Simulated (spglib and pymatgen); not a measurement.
Given:

```
ZnH2SeO4
1.0
    4.85865     0.00000     0.00000
    0.00000    13.80637     0.00000
   -4.54847     0.00000     5.76752
Zn H Se O
4 8 4 16
Direct
  0.67900   0.26890   0.37280
  0.32100   0.73110   0.62720
  0.32100   0.76890   0.12720
  0.67900   0.23110   0.87280
  0.21210   0.11830   0.03670
  0.78790   0.88170   0.96330
  0.78790   0.61830   0.46330
  0.21210   0.38170   0.53670
  0.03740   0.13200   0.77130
  0.96260   0.86800   0.22870
  0.96260   0.63200   0.72870
  0.03740   0.36800   0.27130
  0.10820   0.39290   0.87940
  0.89180   0.60710   0.12060
  0.89180   0.89290   0.62060
  0.10820   0.10710   0.37940
  0.75410   0.31920   0.66480
  0.24590   0.68080   0.33520
  0.24590   0.81920   0.83520
  0.75410   0.18080   0.16480
  0.19260   0.17330   0.61360
  0.80740   0.82670   0.38640
  0.80740   0.67330   0.88640
  0.19260   0.32670   0.11360
  0.43710   0.13680   0.36860
  0.56290   0.86320   0.63140
  0.56290   0.63680   0.13140
  0.43710   0.36320   0.86860
  0.98450   0.38260   0.37940
  0.01550   0.61740   0.62060
  0.01550   0.88260   0.12060
  0.98450   0.11740   0.87940
```

Task: Find the space group, the conventional cell and the occupied Wyckoff positions.

Result: Monoclinic, point group 2/m, Pearson symbol mP32; the primitive cell holds 32 atoms. Sites, in one of the equivalent choices of origin:

Space group P2₁/c (No. 14); a = 4.859 Å, b = 13.806 Å, c = 7.345 Å, α = γ = 90.00°, β = 128.26°

```json
[
 {"atom": "Zn", "site": "4e", "symmetry": "1", "x": "0.3210", "y": "0.7689", "z": "0.1272"},
 {"atom": "H", "site": "4e", "symmetry": "1", "x": "0.2121", "y": "0.1183", "z": "0.0367"},
 {"atom": "H", "site": "4e", "symmetry": "1", "x": "0.0374", "y": "0.3680", "z": "0.2713"},
 {"atom": "Se", "site": "4e", "symmetry": "1", "x": "0.1082", "y": "0.1071", "z": "0.3794"},
 {"atom": "O", "site": "4e", "symmetry": "1", "x": "0.7541", "y": "0.1808", "z": "0.1648"},
 {"atom": "O", "site": "4e", "symmetry": "1", "x": "0.1926", "y": "0.3267", "z": "0.1136"},
 {"atom": "O", "site": "4e", "symmetry": "1", "x": "0.4371", "y": "0.1368", "z": "0.3686"},
 {"atom": "O", "site": "4e", "symmetry": "1", "x": "0.0155", "y": "0.8826", "z": "0.1206"}
]
```

The structure is the DFT-relaxed one (GGA, GGA+U or r2SCAN) of Materials Project entry mp-24591. By spglib and pymatgen, symprec 0.01 Å.
